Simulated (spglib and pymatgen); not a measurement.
Given:

```cif
data_Ag3Er3Ga8
_chemical_formula_sum 'Er3 Ga8 Ag3'
_space_group_name_H-M_alt 'P 1'
_space_group_IT_number 1
_cell_length_a 8.28215
_cell_length_b 8.28215
_cell_length_c 8.28215
_cell_angle_alpha 149.321
_cell_angle_beta 109.639
_cell_angle_gamma 78.689
loop_
_space_group_symop_operation_xyz
  'x, y, z'
loop_
_atom_site_label
_atom_site_type_symbol
_atom_site_fract_x
_atom_site_fract_y
_atom_site_fract_z
_atom_site_occupancy
Er1 Er 0.50000 0.50000 0.00000 1
Er2 Er 0.20466 0.20466 0.00000 1
Er3 Er 0.79534 0.79534 0.00000 1
Ga1 Ga 0.07744 0.35819 0.71925 1
Ga2 Ga 0.92256 0.64181 0.28075 1
Ga3 Ga 0.63894 0.35819 0.28075 1
Ga4 Ga 0.36106 0.64181 0.71925 1
Ga5 Ga 0.78831 0.15734 0.63097 1
Ga6 Ga 0.21169 0.84266 0.36903 1
Ga7 Ga 0.52637 0.15734 0.36903 1
Ga8 Ga 0.47363 0.84266 0.63097 1
Ag1 Ag 0.00000 0.50000 0.50000 1
Ag2 Ag 0.81274 0.00000 0.81274 1
Ag3 Ag 0.18726 0.00000 0.18726 1
```

Q: Find the space group, the conventional cell and the occupied Wyckoff positions.

A: Orthorhombic, point group mmm, Pearson symbol oI28; the primitive cell holds 14 atoms. Sites, in one of the equivalent choices of origin:

Space group Immm (No. 71); a = 4.3819 Å, b = 9.5436 Å, c = 12.8099 Å, α = 90.00°, β = 90.00°, γ = 90.00°

| atom | site | symmetry | x | y | z |
|---|---|---|---|---|---|
| Er | 2c | mmm | 0.0000 | 0.0000 | 0.5000 |
| Er | 4i | mm2 | 0.0000 | 0.0000 | 0.2047 |
| Ga | 8l | m.. | 0.0000 | 0.2808 | 0.3582 |
| Ga | 8l | m.. | 0.0000 | 0.3690 | 0.1573 |
| Ag | 2b | mmm | 0.5000 | 0.0000 | 0.0000 |
| Ag | 4g | m2m | 0.0000 | 0.1873 | 0.0000 |

Coordinates from mp-1104172 of the Materials Project (computed, not measured). By spglib and pymatgen, symprec 0.01 Å.
